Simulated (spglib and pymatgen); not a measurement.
Space group P4/nmm, origin choice 1 (No. 129); a = b = 4.683 Å, c = 10.207 Å, α = β = γ = 90.00°

```csv
atom,site,symmetry,x,y,z
Nd,2c,4mm,0.0000,0.5000,0.2331
Ni,2c,4mm,0.5000,0.0000,0.3761
Ni,2a,-4m2,0.0000,0.0000,0.0000
Bi,2c,4mm,0.5000,0.0000,0.1245
Bi,2b,-4m2,0.5000,0.5000,0.5000
```

Task: Do the factor-group analysis of the Γ-point phonons.

Result: Point group 4/mmm, 10 atoms in the primitive cell, 30 modes. Γ = 3A1g + 2B1g + 5Eg + 5A2u + 5Eu. Acoustic: A2u + Eu. IR active: 4A2u + 4Eu. Raman active: 3A1g + 2B1g + 5Eg. Silent: none. (Labels as in phonopy's character tables, standard setting.)

Coordinates from mp-976277 of the Materials Project (computed, not measured). Analysis: spglib and pymatgen, 0.01 Å.
